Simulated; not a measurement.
```cif
data_Ge4Ni4
_chemical_formula_sum 'Ge4 Ni4'
_space_group_name_H-M_alt 'Cmcm'
_space_group_IT_number 63
_space_group_name_Hall '-C 2c 2'
_cell_length_a 3.01731
_cell_length_b 9.28983
_cell_length_c 3.84520
_cell_angle_alpha 90.000
_cell_angle_beta 90.000
_cell_angle_gamma 90.000
loop_
_space_group_symop_operation_xyz
  'x, y, z'
  '-x, -y, -z'
  '-x, -y, z+1/2'
  'x, y, -z+1/2'
  'x, -y, -z'
  '-x, y, z'
  '-x, y, -z+1/2'
  'x, -y, z+1/2'
  'x+1/2, y+1/2, z'
  '-x+1/2, -y+1/2, -z'
  '-x+1/2, -y+1/2, z+1/2'
  'x+1/2, y+1/2, -z+1/2'
  'x+1/2, -y+1/2, -z'
  '-x+1/2, y+1/2, z'
  '-x+1/2, y+1/2, -z+1/2'
  'x+1/2, -y+1/2, z+1/2'
loop_
_atom_site_label
_atom_site_type_symbol
_atom_site_symmetry_multiplicity
_atom_site_Wyckoff_symbol
_atom_site_fract_x
_atom_site_fract_y
_atom_site_fract_z
_atom_site_occupancy
Ge1 Ge 4 c 0.00000 0.64430 0.25000 1
Ni1 Ni 4 c 0.00000 0.08709 0.75000 1
```

### Question
How many optical modes are there at Γ, of which symmetry, and which show in IR and Raman spectra?

### Answer
Point group mmm, 4 atoms in the primitive cell, 12 modes. Γ = 2Ag + 2B1g + 2B3g + 2B1u + 2B2u + 2B3u. Acoustic: B1u + B2u + B3u. IR active: B1u + B2u + B3u. Raman active: 2Ag + 2B1g + 2B3g. Silent: none. (Labels as in phonopy's character tables, standard setting.)

Cell and atoms are relaxed ones (PBE, not spin-polarised, no dispersion term). This is a model phase: the elements were set into a structure type, and it need not exist. Worked out with spglib and pymatgen to 0.01 Å.
